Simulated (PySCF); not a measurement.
Gas-phase reaction: 6 NH2 + 2 c-Si3H6 → 3 HSiNH2 + 3 H3SiNH2

Method: PySCF energies plus ideal-gas RRHO corrections (1 bar). † marks an energy on the PBE0/def2-TZVP geometry and frequencies; other levels use their own. 6-31G* has spherical d functions here. Open shells (unrestricted): NH2 (multiplicity 2); the rest are closed-shell singlets. B3LYP is the form with VWN-RPA correlation. c-Si3H6, HSiNH2, H3SiNH2: computed as isolated molecules; such fragments, hydroxides, amides, oligomers or adducts are transient or little studied in the gas.

```tsv
level	ΔH°(298 K), kJ
B3LYP/6-31G*	?
PBE/def2-TZVP†	-1366
PBE0/def2-SVP†	-1333
ωB97M-V/def2-TZVP†	?
ωB97X-V/def2-TZVP†	-1406
```

Some entries are withheld; supply them.


- B3LYP/6-31G*, ΔH°(298 K), kJ: -1363
- ωB97M-V/def2-TZVP†, ΔH°(298 K), kJ: -1492
